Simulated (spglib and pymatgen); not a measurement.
**Cu(PtS$_{2}$)$_{2}$ in P2/m**

Space group P2/m (No. 10); a = 6.233 Å, b = 6.931 Å, c = 6.407 Å, α = 90.00°, β = 115.11°, γ = 90.00°

```json
[
 {"atom": "Cu", "site": "2m", "symmetry": "m", "x": "0.3408", "y": "0.0000", "z": "0.6437"},
 {"atom": "Pt", "site": "2i", "symmetry": "2", "x": "0.0000", "y": "0.2483", "z": "0.0000"},
 {"atom": "Pt", "site": "1f", "symmetry": "2/m", "x": "0.0000", "y": "0.5000", "z": "0.5000"},
 {"atom": "Pt", "site": "1e", "symmetry": "2/m", "x": "0.5000", "y": "0.5000", "z": "0.0000"},
 {"atom": "S", "site": "2m", "symmetry": "m", "x": "0.2525", "y": "0.0000", "z": "0.2452"},
 {"atom": "S", "site": "2n", "symmetry": "m", "x": "0.2625", "y": "0.5000", "z": "0.2177"},
 {"atom": "S", "site": "4o", "symmetry": "1", "x": "0.2172", "y": "0.2676", "z": "0.7692"}
]
```

Expand the sites to the full conventional cell.

14 atoms, in fractional coordinates:

```json
[
 {"atom": "Cu", "x": "0.3408", "y": "0.0000", "z": "0.6437"},
 {"atom": "Cu", "x": "0.6592", "y": "0.0000", "z": "0.3563"},
 {"atom": "Pt", "x": "0.0000", "y": "0.2483", "z": "0.0000"},
 {"atom": "Pt", "x": "0.0000", "y": "0.7517", "z": "0.0000"},
 {"atom": "Pt", "x": "0.0000", "y": "0.5000", "z": "0.5000"},
 {"atom": "Pt", "x": "0.5000", "y": "0.5000", "z": "0.0000"},
 {"atom": "S", "x": "0.2525", "y": "0.0000", "z": "0.2452"},
 {"atom": "S", "x": "0.7475", "y": "0.0000", "z": "0.7548"},
 {"atom": "S", "x": "0.2625", "y": "0.5000", "z": "0.2177"},
 {"atom": "S", "x": "0.7375", "y": "0.5000", "z": "0.7823"},
 {"atom": "S", "x": "0.2172", "y": "0.2676", "z": "0.7692"},
 {"atom": "S", "x": "0.2172", "y": "0.7324", "z": "0.7692"},
 {"atom": "S", "x": "0.7828", "y": "0.2676", "z": "0.2308"},
 {"atom": "S", "x": "0.7828", "y": "0.7324", "z": "0.2308"}
]
```

Coordinates from mp-28888 of the Materials Project (computed, not measured). Worked out with spglib and pymatgen to 0.01 Å.
